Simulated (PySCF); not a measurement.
Gas-phase reaction: ZrCl2(OH)2 + HO2 + HCl → ZrCl3OH + 3 OH

Method: PySCF energies plus ideal-gas RRHO corrections (1 bar). † marks an energy on the PBE0/def2-TZVP geometry and frequencies. MP2 and CCSD(T) freeze the core. Open shells (unrestricted): HO2 (multiplicity 2), OH (multiplicity 2, electronic degeneracy 4); the rest are closed-shell singlets. Spin-orbit splitting is ignored; it lowers the true energy and changes the entropy of OH. B3LYP is the form with VWN-RPA correlation. Zr: scalar-relativistic def2 core potential, no spin-orbit coupling. ZrCl2(OH)2, ZrCl3OH: computed as isolated molecules; such fragments, hydroxides, amides, oligomers or adducts are transient or little studied in the gas. MP2 isn't extrapolated to the basis-set limit; its ΔH°(298 K) is 325.8 kJ in def2-SVP and 330.3 kJ in def2-TZVPP. CCSD(T) isn't extrapolated to the basis-set limit; its ΔH°(298 K) is 303.8 kJ in def2-SVP and 306.0 kJ in def2-TZVPP. The harmonic model lacks anharmonicity and excited electronic states, which grow with temperature; levels with a mode under 35 cm⁻¹ are left out. Soft modes under 120 cm⁻¹ make the harmonic entropy rough for ZrCl2(OH)2, ZrCl3OH.

ΔH° and ΔS° at 298 K: B3LYP/def2-TZVP† 319 kJ, 128 J/K; BLYP/def2-TZVP† 351 kJ, 128 J/K; CCSD(T)/def2-SVP† 304 kJ, 128 J/K; MP2/def2-SVP† 326 kJ, 128 J/K; MP2/def2-TZVPP† 330 kJ, 128 J/K.

Question: With the heat capacities included, give log10 K (1 bar) at 500, 600, 1200, 1600, 2000 K from B3LYP/def2-TZVP†, BLYP/def2-TZVP†, CCSD(T)/def2-SVP†, MP2/def2-SVP†, MP2/def2-TZVPP†.

Answer: 
```
T (K)  B3LYP/def2-TZVP†  BLYP/def2-TZVP†  CCSD(T)/def2-SVP†  MP2/def2-SVP†  MP2/def2-TZVPP†
-----  ----------------  ---------------  -----------------  -------------  ---------------
500               -26.5            -29.9              -25.0          -27.3            -27.7
600               -20.9            -23.8              -19.7          -21.6            -22.0
1200               -7.0             -8.4               -6.4           -7.3             -7.5
1600               -3.5             -4.6               -3.1           -3.8             -3.9
2000               -1.5             -2.3               -1.1           -1.7             -1.8
```
